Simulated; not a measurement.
Input:

Input for the program:
```yaml
crystal:
  periodic: [false, false, false]
  atoms:
    - {symbol: Mo, position_ang: [0.00238230, 0.00785297, -0.21397566]}
    - {symbol: F, position_ang: [1.73549190, 0.00011093, 0.51933710]}
    - {symbol: F, position_ang: [-1.74660930, -0.03675815, 0.47921597]}
basis:
  gaussian:
    orbitals: def2-TZVP
magnetization: {spin_polarized: true, initial_magnetization: 4}
correlation: {method: mp2, electrons: outside_noble_gas}
relax: {f_tol: 0.003, max_steps: 100}
```

**Question.** Which total energy does the run end on?

**Answer.** -267.21794 Eh (MP2/def2-TZVP). The basis has 102 functions.

The spin state was set by rule; other spins were not relaxed.
